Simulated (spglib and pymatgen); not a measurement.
KLiMnS$_{2}$: a form to analyse

Space group I-4m2 (No. 119); a = 4.063 Å, b = 4.063 Å, c = 13.291 Å, α = 90.00°, β = 90.00°, γ = 90.00°

```tsv
atom	site	symmetry	x	y	z
K	2a	-4m2	0.0000	0.0000	0.0000
Li	2c	-4m2	0.0000	0.5000	0.2500
Mn	2d	-4m2	0.5000	0.0000	0.2500
S	4e	2mm.	0.0000	0.0000	0.3506
```

Task: Which lines does a powder of this crystal give with Mo Kα radiation (λ = 0.71073 Å)?

Result: Simulated powder pattern, Mo Kα, λ = 0.71073 Å (kinematic, ideal powder, no thermal factors, no anomalous dispersion; the 30 strongest lines at most, above 1 %, up to 2θ = 45°):

```json
[
 {"2θ (°)": "6.13", "d (Å)": "6.646", "I/Imax (%)": "22", "hkl": "(002)"},
 {"2θ (°)": "10.50", "d (Å)": "3.885", "I/Imax (%)": "37", "hkl": "(101)"},
 {"2θ (°)": "12.28", "d (Å)": "3.323", "I/Imax (%)": "5.3", "hkl": "(004)"},
 {"2θ (°)": "13.63", "d (Å)": "2.994", "I/Imax (%)": "100", "hkl": "(103)"},
 {"2θ (°)": "14.21", "d (Å)": "2.873", "I/Imax (%)": "7.1", "hkl": "(110)"},
 {"2θ (°)": "15.49", "d (Å)": "2.637", "I/Imax (%)": "35", "hkl": "(112)"},
 {"2θ (°)": "18.39", "d (Å)": "2.224", "I/Imax (%)": "14", "hkl": "(105)"},
 {"2θ (°)": "18.82", "d (Å)": "2.173", "I/Imax (%)": "17", "hkl": "(114)"},
 {"2θ (°)": "20.15", "d (Å)": "2.031", "I/Imax (%)": "34", "hkl": "(200)"},
 {"2θ (°)": "21.08", "d (Å)": "1.943", "I/Imax (%)": "3.7", "hkl": "(202)"},
 {"2θ (°)": "22.77", "d (Å)": "1.800", "I/Imax (%)": "8.9", "hkl": "(211)"},
 {"2θ (°)": "23.38", "d (Å)": "1.754", "I/Imax (%)": "36", "hkl": "(116)"},
 {"2θ (°)": "23.66", "d (Å)": "1.733", "I/Imax (%)": "3.5", "hkl": "(204)"},
 {"2θ (°)": "23.85", "d (Å)": "1.720", "I/Imax (%)": "4.6", "hkl": "(107)"},
 {"2θ (°)": "24.41", "d (Å)": "1.681", "I/Imax (%)": "35", "hkl": "(213)"},
 {"2θ (°)": "24.70", "d (Å)": "1.661", "I/Imax (%)": "5.0", "hkl": "(008)"},
 {"2θ (°)": "27.41", "d (Å)": "1.500", "I/Imax (%)": "7.9", "hkl": "(215)"},
 {"2θ (°)": "28.65", "d (Å)": "1.436", "I/Imax (%)": "11", "hkl": "(220)"},
 {"2θ (°)": "29.67", "d (Å)": "1.388", "I/Imax (%)": "5.9", "hkl": "(109)"},
 {"2θ (°)": "31.41", "d (Å)": "1.313", "I/Imax (%)": "3.7", "hkl": "(217)"},
 {"2θ (°)": "31.85", "d (Å)": "1.295", "I/Imax (%)": "7.3", "hkl": "(303)"},
 {"2θ (°)": "32.08", "d (Å)": "1.286", "I/Imax (%)": "8.2", "hkl": "(208)"},
 {"2θ (°)": "32.73", "d (Å)": "1.261", "I/Imax (%)": "6.5", "hkl": "(312)"},
 {"2θ (°)": "34.50", "d (Å)": "1.198", "I/Imax (%)": "5.1", "hkl": "(314)"},
 {"2θ (°)": "36.13", "d (Å)": "1.146", "I/Imax (%)": "6.1", "hkl": "(219)"},
 {"2θ (°)": "37.30", "d (Å)": "1.111", "I/Imax (%)": "15", "hkl": "(316)"},
 {"2θ (°)": "37.98", "d (Å)": "1.092", "I/Imax (%)": "8.1", "hkl": "(323)"},
 {"2θ (°)": "38.18", "d (Å)": "1.087", "I/Imax (%)": "4.5", "hkl": "(228)"},
 {"2θ (°)": "41.37", "d (Å)": "1.006", "I/Imax (%)": "4.1", "hkl": "(2 1 11)"},
 {"2θ (°)": "43.37", "d (Å)": "0.962", "I/Imax (%)": "5.2", "hkl": "(413)"}
]
```

Structure: Materials Project mp-753940, relaxed with DFT. (spglib and pymatgen; tolerance 0.01 Å.)
